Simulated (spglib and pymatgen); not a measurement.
# Y6InCo2 in Immm

Space group Immm (No. 71); a = 9.5539 Å, b = 9.7192 Å, c = 10.0116 Å, α = β = γ = 90.00°

```json
[
 {"atom": "Y", "site": "8l", "symmetry": "m..", "x": "0.0000", "y": "0.2875", "z": "0.2281"},
 {"atom": "Y", "site": "8n", "symmetry": "..m", "x": "0.2896", "y": "0.3147", "z": "0.0000"},
 {"atom": "Y", "site": "8m", "symmetry": ".m.", "x": "0.2008", "y": "0.0000", "z": "0.1825"},
 {"atom": "In", "site": "2b", "symmetry": "mmm", "x": "0.5000", "y": "0.0000", "z": "0.0000"},
 {"atom": "In", "site": "2d", "symmetry": "mmm", "x": "0.0000", "y": "0.5000", "z": "0.0000"},
 {"atom": "Co", "site": "4g", "symmetry": "m2m", "x": "0.0000", "y": "0.1152", "z": "0.0000"},
 {"atom": "Co", "site": "4i", "symmetry": "mm2", "x": "0.0000", "y": "0.0000", "z": "0.3920"}
]
```

Task: Do the factor-group analysis of the Γ-point phonons.

Result: Point group mmm, 18 atoms in the primitive cell, 54 modes. Γ = 8Ag + 5B1g + 5B2g + 6B3g + 3Au + 9B1u + 9B2u + 9B3u. Acoustic: B1u + B2u + B3u. IR active: 8B1u + 8B2u + 8B3u. Raman active: 8Ag + 5B1g + 5B2g + 6B3g. Silent: 3Au. (Labels as in phonopy's character tables, standard setting.)

Structure: Materials Project mp-1207941, relaxed with DFT. Worked out with spglib and pymatgen to 0.01 Å.
